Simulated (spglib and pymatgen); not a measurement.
Space group P2₁/c (No. 14); a = 6.2419 Å, b = 6.5560 Å, c = 10.7563 Å, α = 90.00°, β = 124.10°, γ = 90.00°

| atom | site | symmetry | x | y | z |
|---|---|---|---|---|---|
| K | 2d | -1 | 0.5000 | 0.0000 | 0.5000 |
| K | 4e | 1 | 0.7247 | 0.0589 | 0.2450 |
| Ho | 2a | -1 | 0.0000 | 0.0000 | 0.0000 |
| F | 4e | 1 | 0.2402 | 0.2708 | 0.0729 |
| F | 4e | 1 | 0.1059 | 0.9406 | 0.2253 |
| F | 4e | 1 | 0.3326 | 0.8252 | 0.0511 |

Task: List all atoms of the conventional cell.

Result: 20 atoms, in fractional coordinates:

```tsv
atom	x	y	z
K	0.5000	0.0000	0.5000
K	0.5000	0.5000	0.0000
K	0.2753	0.5589	0.2550
K	0.2753	0.9411	0.7550
K	0.7247	0.0589	0.2450
K	0.7247	0.4411	0.7450
Ho	0.0000	0.0000	0.0000
Ho	0.0000	0.5000	0.5000
F	0.2402	0.2292	0.5729
F	0.2402	0.2708	0.0729
F	0.7598	0.7292	0.9271
F	0.7598	0.7708	0.4271
F	0.1059	0.5594	0.7253
F	0.1059	0.9406	0.2253
F	0.8941	0.0594	0.7747
F	0.8941	0.4406	0.2747
F	0.3326	0.6748	0.5511
F	0.3326	0.8252	0.0511
F	0.6674	0.1748	0.9489
F	0.6674	0.3252	0.4489
```

Structure: Materials Project mp-1211714, relaxed with DFT. (spglib and pymatgen; tolerance 0.01 Å.)
